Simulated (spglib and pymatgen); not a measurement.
This cell was written in a non-standard basis with a shifted origin.

```yaml
crystal:
  lattice:
    - [3.77312, 0.00000, 13.75701]
    - [0.00000, 12.56838, 0.00000]
    - [0.00000, 12.56838, 13.75701]
  atoms:
    - { symbol: Os, position: [0.17693, 0.13974, 0.36792] }
    - { symbol: Os, position: [0.67693, 0.96354, 0.85392] }
    - { symbol: Os, position: [0.17693, 0.43574, 0.85392] }
    - { symbol: Os, position: [0.67693, 0.23154, 0.36792] }
    - { symbol: Ta, position: [0.17693, 0.62324, 0.37072] }
    - { symbol: Ta, position: [0.67693, 0.74244, 0.37072] }
    - { symbol: Ta, position: [0.17693, 0.92314, 0.85432] }
    - { symbol: Ta, position: [0.67693, 0.47534, 0.85432] }
    - { symbol: Te, position: [0.67693, 0.46764, 0.00252] }
    - { symbol: Te, position: [0.67693, 0.51704, 0.21292] }
    - { symbol: Te, position: [0.67693, 0.43584, 0.46672] }
    - { symbol: Te, position: [0.67693, 0.94544, 0.45552] }
    - { symbol: Te, position: [0.17693, 0.73784, 0.46672] }
    - { symbol: Te, position: [0.67693, 0.93404, 0.01202] }
    - { symbol: Te, position: [0.17693, 0.25064, 0.45552] }
    - { symbol: Te, position: [0.67693, 0.03144, 0.21882] }
    - { symbol: Te, position: [0.17693, 0.16424, 0.21292] }
    - { symbol: Te, position: [0.17693, 0.63804, 0.21882] }
    - { symbol: Te, position: [0.17693, 0.22684, 0.76112] }
    - { symbol: Te, position: [0.17693, 0.72344, 0.76522] }
    - { symbol: Te, position: [0.67693, 0.85324, 0.76522] }
    - { symbol: Te, position: [0.17693, 0.14904, 0.01202] }
    - { symbol: Te, position: [0.67693, 0.35804, 0.76112] }
    - { symbol: Te, position: [0.17693, 0.63444, 0.00252] }
```

### Question
Reduce this cell to its standard setting and name the space group.

### Answer
Orthorhombic, point group mm2, Pearson symbol oP24; the primitive cell holds 24 atoms. Sites, in one of the equivalent choices of origin:

Space group Pmn2₁ (No. 31); a = 3.773 Å, b = 12.568 Å, c = 13.757 Å, α = 90.00°, β = 90.00°, γ = 90.00°

| atom | site | symmetry | x | y | z |
|---|---|---|---|---|---|
| Ta | 2a | m.. | 0.0000 | 0.0596 | 0.0059 |
| Ta | 2a | m.. | 0.0000 | 0.2761 | 0.4895 |
| Te | 2a | m.. | 0.0000 | 0.0656 | 0.3963 |
| Te | 2a | m.. | 0.0000 | 0.1967 | 0.8540 |
| Te | 2a | m.. | 0.0000 | 0.3474 | 0.0907 |
| Te | 2a | m.. | 0.0000 | 0.4166 | 0.6377 |
| Te | 2a | m.. | 0.0000 | 0.5649 | 0.4004 |
| Te | 2a | m.. | 0.5000 | 0.3236 | 0.3481 |
| Te | 2a | m.. | 0.0000 | 0.8490 | 0.1019 |
| Te | 2a | m.. | 0.5000 | 0.1075 | 0.1472 |
| Os | 2a | m.. | 0.0000 | 0.5459 | 0.0031 |
| Os | 2a | m.. | 0.0000 | 0.7639 | 0.4891 |

Coordinates from mp-1190784 of the Materials Project (computed, not measured). (spglib and pymatgen; tolerance 0.01 Å.)
